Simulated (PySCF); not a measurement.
Gas-phase reaction: 2 AlO + 2 HCl + Cl2 = 2 AlCl2OH

Method: PySCF energies plus ideal-gas RRHO corrections (1 bar). † marks an energy on the PBE0/def2-TZVP geometry and frequencies; other levels use their own. 6-31G* has spherical d functions here. Open shells (unrestricted): AlO (multiplicity 2); the rest are closed-shell singlets. B3LYP is the form with VWN-RPA correlation. AlCl2OH: computed as isolated molecules; such fragments, hydroxides, amides, oligomers or adducts are transient or little studied in the gas.

PBE/def2-TZVP† gives ΔH°(298 K) = -1294 kJ.

**Question.** What do ωB97M-V/def2-TZVP†, B3LYP/6-31G*, BLYP/def2-TZVP† give?

**Answer.** ωB97M-V/def2-TZVP†: -1423 kJ; B3LYP/6-31G*: -1342 kJ; BLYP/def2-TZVP†: -1241 kJ. For scale, ΔH°(298 K) is -1294 kJ at this level, -1423 kJ at ωB97M-V/def2-TZVP†, and runs from -1446 to -1241 kJ over the 14 levels computed.
